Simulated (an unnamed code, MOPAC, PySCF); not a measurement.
Two conformers of C4H10O (SMILES CCOCC), B3LYP-D3(BJ)/def2-TZVP minima.
Conformer 1 (charge 0, multiplicity 1):
| atom | x (Å) | y (Å) | z (Å) |
|---|---|---|---|
| C | 2.3284 | 0.5508 | -0.3679 |
| C | 1.2173 | -0.3212 | 0.1755 |
| O | -0.0262 | 0.2644 | -0.1597 |
| C | -1.1382 | -0.4749 | 0.3078 |
| C | -2.4066 | 0.2369 | -0.1101 |
| H | 2.2493 | 0.6399 | -1.4522 |
| H | 2.2750 | 1.5515 | 0.0629 |
| H | 3.3017 | 0.1204 | -0.1255 |
| H | 1.3012 | -0.4197 | 1.2676 |
| H | 1.2783 | -1.3347 | -0.2473 |
| H | -1.0897 | -0.5695 | 1.4025 |
| H | -1.1107 | -1.4929 | -0.1074 |
| H | -3.2828 | -0.3123 | 0.2394 |
| H | -2.4595 | 0.3186 | -1.1965 |
| H | -2.4375 | 1.2427 | 0.3110 |
Conformer 2 (charge 0, multiplicity 1):
```
atom    x (Å)    y (Å)    z (Å)
----  -------  -------  -------
C      1.7753   0.3220  -0.0419
C      1.0891  -0.9990   0.2765
O     -0.2340  -0.8571   0.7644
C     -1.2076  -0.4576  -0.1928
C     -1.6951   0.9602   0.0559
H      2.8136   0.1438  -0.3314
H      1.7667   0.9764   0.8310
H      1.2854   0.8419  -0.8670
H      1.6320  -1.5198   1.0672
H      1.0932  -1.6493  -0.6090
H     -2.0453  -1.1568  -0.1098
H     -0.8041  -0.5549  -1.2073
H     -2.4991   1.2136  -0.6398
H     -0.8900   1.6851  -0.0684
H     -2.0802   1.0514   1.0724
```

No zero-point or thermal terms.

Rows in 6-31G* carry no dispersion term and start afresh at each structure (6-31G* with six Cartesian d functions). The state that AM1 reach isn't checked.

Codes used: unnamed code (Gaussian orbitals); MOPAC for AM1 (differences of heats of formation); PySCF for 6-31G* rows. Each number belongs to the level named beside it.

**Question.** One of these levels gives 133.5 meV for the electronic energy of conformer 2 less that of conformer 1. Which one is it?
(A) AM1
(B) HF/cc-pVDZ
(C) BP86/6-31G*

**Answer.** C, BP86/6-31G*. The others give 28.1 (AM1), 166.7 (HF/cc-pVDZ)

The unnamed code is a quantum-chemistry and plane-wave program.
